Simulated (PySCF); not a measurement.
SMILES F[C](F)C(F)F (C₂HF₄), doublet (PBE0/def2-SVP optimised geometry):

```
7

F     -1.247    -0.886    -0.882
C     -0.702    -0.073     0.000
F     -1.274     1.108     0.000
C      0.798    -0.073     0.000
F      1.274     0.594    -1.077
F      1.241     0.549     1.103
H      1.179    -1.108    -0.029
```

Method: unrestricted PBE0/def2-TZVP (PySCF).

Problem. What are the frontier orbital energies (α orbitals alone; a β orbital can be the lowest empty one) and the dipole moment?

Solution. HOMO-2 -12.18 eV, HOMO-1 -10.75 eV, HOMO -7.39 eV, LUMO 1.45 eV, LUMO+1 1.93 eV; dipole moment 1.50 D.

On the same geometry unrestricted PBE/def2-TZVP run with PySCF gives HOMO-2 -9.99 eV, HOMO-1 -8.82 eV, HOMO -5.59 eV, LUMO 0.49 eV, LUMO+1 0.79 eV; dipole moment 1.32 D.

Meta-Löwdin charges at PBE0/def2-TZVP: F1 -0.23, C2 0.45, F3 -0.22, C4 0.42, F5 -0.28, F6 -0.27, H7 0.13.
